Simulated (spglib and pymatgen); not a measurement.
## LiCr$_{4}$GaS$_{8}$ in F-43m

Space group F-43m (No. 216); a = 10.0892 Å, b = 10.0892 Å, c = 10.0892 Å, α = 90.00°, β = 90.00°, γ = 90.00°

```csv
atom,site,symmetry,x,y,z
Li,4a,-43m,0.0000,0.0000,0.0000
Cr,16e,.3m,0.6291,0.6291,0.6291
Ga,4c,-43m,0.2500,0.2500,0.2500
S,16e,.3m,0.8630,0.8630,0.8630
S,16e,.3m,0.3848,0.3848,0.3848
```

**Question.** Do the factor-group analysis of the Γ-point phonons.

**Answer.** Point group -43m, 14 atoms in the primitive cell, 42 modes. Γ = 3A1 + 3E + 3T1 + 8T2. Acoustic: T2. IR active: 7T2. Raman active: 3A1 + 3E + 7T2. Silent: 3T1. (Labels as in phonopy's character tables, standard setting.)

The structure is the DFT-relaxed one (GGA, GGA+U or r2SCAN) of Materials Project entry mp-1211167. By spglib and pymatgen, symprec 0.01 Å.
